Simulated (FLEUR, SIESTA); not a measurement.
A FLEUR input for a self-consistent single point of SrCaI4 (P1, 6 atoms in the cell) (DFT, PBEsol, all-electron FLAPW (FLEUR), scalar-relativistic valence):

Input of the input generator:

```
SrCaI4
&input film=f /
13.7586045846 0.0000000000 -0.0000000000
0.0000000000 8.8101110629 0.0000000000
-0.0603918675 0.0000000000 15.3243314960
1.0
1.0 1.0 1.0

6
38 0.0013220000 0.0030840000 -0.0016910000
20 0.0012430000 0.5000920000 0.4981980000
53 0.2381530000 -0.0013490000 0.3471840000
53 0.7610000000 0.0030440000 0.6527510000
53 0.2496040000 0.5004610000 0.8244860000
53 0.7486790000 0.4946680000 0.1790710000

&comp jspins=1 /
&exco xctyp='PBEs' /
&kpt div1=2 div2=3 div3=2 gamma=t /
&end /
```

```xml
<?xml version="1.0" encoding="UTF-8" standalone="no"?>
<fleurInput fleurInputVersion="0.39">
   <comment>
      SrCaI4                                                                                              
   </comment>
   <calculationSetup>
      <cutoffs Kmax="3.8" Gmax="13.3" GmaxXC="13.3" numbands="0"/>
      <scfLoop itmax="100" minDistance="0.00001" maxIterBroyd="15" imix="Anderson" alpha="0.05" precondParam="0.0" spinf="2.0"/>
      <coreElectrons ctail="T" frcor="F" kcrel="0" coretail_lmax="0"/>
      <xcFunctional name="PBEs" relativisticCorrections="F"/>
      <magnetism jspins="1"/>
      <soc l_soc="F" theta="0.0" phi="0.0" spav="F"/>
      <expertModes spex="0" secvar="F"/>
      <geometryOptimization l_f="T" forcealpha="1.0" forcemix="BFGS" epsdisp="0.00001" epsforce="0.00001"/>
      <ldaU l_linMix="F" mixParam="0.05" spinf="1.0"/>
   </calculationSetup>
   <cell>
      <bzIntegration valenceElectrons="88.0" mode="hist" fermiSmearingEnergy="0.0001">
         <kPointListSelection listName="default-1"/>
         <!-- k-points included here -->
         <xi:include xmlns:xi="http://www.w3.org/2001/XInclude" href="kpts.xml"> </xi:include>
      </bzIntegration>
      <!-- symmetry operations included here -->
      <xi:include xmlns:xi="http://www.w3.org/2001/XInclude" href="sym.xml"> </xi:include>
      <bulkLattice scale="1.0">
         <bravaisMatrix>
            <row-1>   13.7586045846000005     0.0000000000000000     0.0000000000000000</row-1>
            <row-2>    0.0000000000000000     8.8101110629000008     0.0000000000000000</row-2>
            <row-3>   -0.0603918675000000     0.0000000000000000    15.3243314959999992</row-3>
         </bravaisMatrix>
      </bulkLattice>
   </cell>
   <atomSpecies>
      <species name="Strontium (Sr)" element="Sr" atomicNumber="38">
         <mtSphere radius="2.68" gridPoints="925" logIncrement="0.014"/>
         <atomicCutoffs lmax="10" lnonsphr="8"/>
         <electronConfig flipSpins="F">
            <coreConfig>(1s1/2) (2s1/2) (2p1/2) (2p3/2) (3s1/2) (3p1/2) (3p3/2) (3d3/2) (3d5/2)</coreConfig>
            <valenceConfig>(4s1/2) (4p1/2) (4p3/2) (5s1/2)</valenceConfig>
         </electronConfig>
         <energyParameters s="5" p="5" d="4" f="4"/>
         <lo type="SCLO" l="0" n="4" eDeriv="0"/>
         <lo type="SCLO" l="1" n="4" eDeriv="0"/>
      </species>
      <species name="Calcium (Ca)" element="Ca" atomicNumber="20">
         <mtSphere radius="2.68" gridPoints="925" logIncrement="0.013"/>
         <atomicCutoffs lmax="10" lnonsphr="8"/>
         <electronConfig flipSpins="F">
            <coreConfig>(1s1/2) (2s1/2) (2p1/2) (2p3/2)</coreConfig>
            <valenceConfig>(3s1/2) (3p1/2) (3p3/2) (4s1/2)</valenceConfig>
         </electronConfig>
         <energyParameters s="4" p="4" d="3" f="4"/>
         <lo type="SCLO" l="0" n="3" eDeriv="0"/>
         <lo type="SCLO" l="1" n="3" eDeriv="0"/>
      </species>
      <species name="Iodine (I)" element="I" atomicNumber="53">
         <mtSphere radius="2.68" gridPoints="925" logIncrement="0.014"/>
         <atomicCutoffs lmax="10" lnonsphr="8"/>
         <electronConfig flipSpins="F">
            <coreConfig>(1s1/2) (2s1/2) (2p1/2) (2p3/2) (3s1/2) (3p1/2) (3p3/2) (4s1/2) (3d3/2) (3d5/2) (4p1/2) (4p3/2)</coreConfig>
            <valenceConfig>(5s1/2) (4d3/2) (4d5/2) (5p1/2) (5p3/2)</valenceConfig>
            <stateOccupation state="(5p1/2)" spinUp="0.8333333333333" spinDown="0.8333333333333"/>
            <stateOccupation state="(5p3/2)" spinUp="1.6666666666667" spinDown="1.6666666666667"/>
         </electronConfig>
         <energyParameters s="5" p="5" d="5" f="4"/>
         <lo type="SCLO" l="2" n="4" eDeriv="0"/>
      </species>
   </atomSpecies>
   <atomGroups>
      <atomGroup species="Strontium (Sr)">
         <relPos label="                   1">.0013220000 .0030840000 -.0016910000</relPos>
         <force calculate="T" relaxXYZ="TTT"/>
      </atomGroup>
      <atomGroup species="Calcium (Ca)">
         <relPos label="                   2">.0012430000 -.4999080000 .4981980000</relPos>
         <force calculate="T" relaxXYZ="TTT"/>
      </atomGroup>
      <atomGroup species="Iodine (I)">
         <relPos label="                   3">.2381530000 -.0013490000 .3471840000</relPos>
         <force calculate="T" relaxXYZ="TTT"/>
      </atomGroup>
      <atomGroup species="Iodine (I)">
         <relPos label="                   4">-.2390000000 .0030440000 -.3472490000</relPos>
         <force calculate="T" relaxXYZ="TTT"/>
      </atomGroup>
      <atomGroup species="Iodine (I)">
         <relPos label="                   5">.2496040000 -.4995390000 -.1755140000</relPos>
         <force calculate="T" relaxXYZ="TTT"/>
      </atomGroup>
      <atomGroup species="Iodine (I)">
         <relPos label="                   6">-.2513210000 .4946680000 .1790710000</relPos>
         <force calculate="T" relaxXYZ="TTT"/>
      </atomGroup>
   </atomGroups>
   <output dos="F" band="F" slice="F">
      <checks vchk="F" cdinf="F"/>
      <bandDOS minEnergy="-.5*Htr" maxEnergy="0.5*Htr" sigma="0.015" storeEVData="T"/>
      <vacuumDOS vacdos="F" integ="F" star="F" nstars="0" locx1="0.0" locy1="0.0" locx2="0.0" locy2="0.0" nstm="0" tworkf="0.0"/>
      <unfoldingBand unfoldBand="F" supercellX="1" supercellY="1" supercellZ="1"/>
      <plotting iplot="0" polar="F">
         <plot TwoD="T" vec1="  1.0  0.0  0.0" vec2="  0.0  1.0  0.0" vec3="  0.0  0.0  1.0" zero="  0.0  0.0  0.0" file="plot"/>
      </plotting>
      <chargeDensitySlicing numkpt="0" minEigenval="0.0" maxEigenval="0.0" nnne="0" pallst="F"/>
      <specialOutput eonly="F"/>
      <magneticCircularDichroism mcd="F" energyLo="-10.0" energyUp="0.0"/>
   </output>
  <!-- We include the file relax.xml here to enable relaxations (see documentation) -->
  <xi:include xmlns:xi="http://www.w3.org/2001/XInclude" href="relax.xml"> <xi:fallback/> </xi:include>
</fleurInput>
```

Give the SIESTA input for the same structure, mesh, smearing and functional.

This is the input that was run; spellings and numerical settings could be chosen otherwise.

```
# files in the folder: Sr.psml Ca.psml I.psml (PseudoDojo PBEsol standard)
SystemName  SrCaI4
SystemLabel siesta

NumberOfAtoms                6
NumberOfSpecies              3
%block ChemicalSpeciesLabel
  1 38 Sr
  2 20 Ca
  3 53 I
%endblock ChemicalSpeciesLabel
LatticeConstant              1.0 Ang
%block LatticeVectors
     7.280740000    0.000000000    0.000000000
     0.000000000    4.662110000    0.000000000
    -0.031958000    0.000000000    8.109287000
%endblock LatticeVectors
AtomicCoordinatesFormat      Ang
%block AtomicCoordinatesAndAtomicSpecies
     0.009679179    0.014377947   -0.013712804  1
    -0.006871452    2.331483914    4.040030565  2
     1.722834767   -0.006289186    2.815414698  3
     5.519782524    0.014191463    5.293345199  3
     1.790952903    2.333204233    6.685993601  3
     5.445214391    2.306196629    1.452138132  3
%endblock AtomicCoordinatesAndAtomicSpecies

XC.functional                GGA
XC.authors                   PBEsol
PAO.BasisSize                DZP
PAO.EnergyShift              0.01 Ry
MeshCutoff                   300 Ry
%block kgrid.MonkhorstPack
    2   0   0  0.0
    0   3   0  0.0
    0   0   2  0.0
%endblock kgrid.MonkhorstPack
OccupationFunction           FD
ElectronicTemperature        10 K

MaxSCFIterations             150
SCF.Mixer.Method             Pulay
SCF.Mixer.Weight             0.2
SCF.Mixer.History            8
SCF.DM.Tolerance             1.0E-05
Diag.ParallelOverK           true
WriteForces                  true
Charge.Mulliken              end
```

Basis settings and potentials, where a program has them, do not carry over. This input uses DFT, GGA PBEsol, numerical atomic orbitals DZP, PseudoDojo PBEsol standard norm-conserving potentials (rewritten from UPF to PSML).

The starting cell comes from a database of computed structures (which also holds hypothetical and non-ambient phases and stackings), without a prior relaxation at this level. Its atoms were displaced at random from the sites of space group no. 10.
